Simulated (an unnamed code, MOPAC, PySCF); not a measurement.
Complex: H2O (SMILES O) (first 3 atoms) with C3H8O (SMILES CC(C)O); geometry from B3LYP-D3(BJ)/def2-TZVP, rigid monomers moved along the line of their centres of mass till H3···O7 is 3.35 Å.
(charge 0, multiplicity 1):
```xyz
15

O     -0.5100    -0.2500     0.8198
H     -0.8964     0.4894     0.3410
H     -0.8404    -0.1695     1.7318
C      1.3739    -1.0940     5.3963
C      0.4657     0.0783     5.7346
C      1.0363     1.4113     5.2906
O     -0.8133    -0.0583     5.0764
H      2.3363    -0.9907     5.9014
H      1.5462    -1.1410     4.3198
H      0.9308    -2.0400     5.7184
H      0.2887     0.1048     6.8166
H      0.3443     2.2205     5.5258
H      1.2156     1.4040     4.2142
H      1.9819     1.6051     5.7987
H     -1.2019    -0.9031     5.3303
```

Monomers are frozen at their geometry in the pair; levels with a basis set take the counterpoise correction. Rows marked so take none.

Rows in 3-21G, 6-31G*, STO-3G carry no dispersion term and start afresh at each structure (6-31G* with six Cartesian d functions). MP2/6-31G* freezes PySCF's default core. The state reached by AM1, PM3 isn't checked.

Run with the unnamed code (Gaussian basis) for Hartree–Fock, density functionals and correlated methods; MOPAC for AM1, PM3 (differences of heats of formation); PySCF for 3-21G rows, 6-31G* rows, STO-3G rows, the dispersion terms.

Other levels give for the interaction energy: PBE/def2-TZVPPD -1.62; B3LYP/def2-TZVPPD -1.38; B3LYP-D3(BJ)/def2-TZVPPD -1.76; wB97M-V/def2-TZVPPD -1.80 kcal/mol.

Common cheap choices:

| level | interaction energy (kcal/mol) |
|---|---|
| AM1 | -0.84 |
| PM3 | -0.81 |
| HF/STO-3G (no counterpoise) | -0.85 |
| HF/6-31G* | -1.65 |
| BP86/6-31G* (no counterpoise) | -1.77 |
| B3LYP/3-21G (no counterpoise) | -1.81 |
| MP2/6-31G* | -1.69 |
| MP2/6-31G* (no counterpoise) | -2.22 |

The unnamed code is a quantum-chemistry and plane-wave program.
